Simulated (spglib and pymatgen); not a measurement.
**VGaNi6: a form to analyse**

An unreduced description of a crystal follows.

```
CELL_PARAMETERS angstrom
      0.00000     3.52340     0.00000
      0.00000     3.52340     7.04186
      3.52340    -3.52340    -7.04186
ATOMIC_POSITIONS crystal
  Ga 0.49485 0.51318 0.71854
  Ni 0.49485 0.51318 0.21854
  Ni 0.75168 0.75635 0.21854
  Ni 0.73802 0.77001 0.71854
  Ni 0.99485 0.01318 0.21854
  Ni 0.25168 0.25635 0.71854
  Ni 0.23802 0.27001 0.21854
  V  0.99485 0.01318 0.71854
```

Problem. Determine the space group and list the independent atoms.

Solution. Tetragonal, point group 4/mmm, Pearson symbol tP8; the primitive cell holds 8 atoms. Sites, in one of the equivalent choices of origin:

Space group P4/mmm (No. 123); a = b = 3.523 Å, c = 7.042 Å, α = β = γ = 90.00°

| atom | site | symmetry | x | y | z |
|---|---|---|---|---|---|
| V | 1b | 4/mmm | 0.0000 | 0.0000 | 0.5000 |
| Ga | 1a | 4/mmm | 0.0000 | 0.0000 | 0.0000 |
| Ni | 1c | 4/mmm | 0.5000 | 0.5000 | 0.0000 |
| Ni | 1d | 4/mmm | 0.5000 | 0.5000 | 0.5000 |
| Ni | 4i | 2mm. | 0.0000 | 0.5000 | 0.2568 |

The structure is the DFT-relaxed one (GGA, GGA+U or r2SCAN) of Materials Project entry mp-1216351. Worked out with spglib and pymatgen to 0.01 Å.
